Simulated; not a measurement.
trifluoroiodomethane cation (CF3I), SMILES FC(F)(F)I (connectivity only; charge and spin as stated), charge +1, multiplicity 2. Atoms are numbered in the order given.

```xyz
5

F     -1.0741    -0.6201    -1.7752
C     -0.0052    -0.0030    -1.4462
F      1.0726    -0.6233    -1.7490
F     -0.0035     1.2405    -1.7490
I      0.0101     0.0059     0.9498
```
Charge +1, spin multiplicity 2.

The structure is a stationary point at PBE0-D3(BJ)/def2-SVP. The spin state was assumed, not searched. The def2 effective core potentials stand for the cores of I; spin–orbit coupling is left out.

Two levels are set side by side: PBE-D3(BJ)/def2-SVP and PBE0-D3(BJ)/def2-SVP. Each level has its own optimised geometry; the coordinates shown are those of the second. Differences are taken from unrounded values.

```json
[
 {"quantity": "mean bond length (Å)", "PBE0-D3(BJ)": "1.558", "PBE-D3(BJ)": "1.584", "PBE-D3(BJ) minus PBE0-D3(BJ)": "0.026"},
 {"quantity": "bond F1–C2 (Å)", "PBE0-D3(BJ)": "1.277", "PBE-D3(BJ)": "1.292", "PBE-D3(BJ) minus PBE0-D3(BJ)": "0.015"},
 {"quantity": "bond C2–F3 (Å)", "PBE0-D3(BJ)": "1.280", "PBE-D3(BJ)": "1.295", "PBE-D3(BJ) minus PBE0-D3(BJ)": "0.016"},
 {"quantity": "bond C2–F4 (Å)", "PBE0-D3(BJ)": "1.280", "PBE-D3(BJ)": "1.295", "PBE-D3(BJ) minus PBE0-D3(BJ)": "0.016"},
 {"quantity": "bond C2–I5 (Å)", "PBE0-D3(BJ)": "2.396", "PBE-D3(BJ)": "2.453", "PBE-D3(BJ) minus PBE0-D3(BJ)": "0.057"}
]
```

Exact exchange shortens and stiffens bonds; PBE has none. Differences between two approximate levels are no errors against the true value.
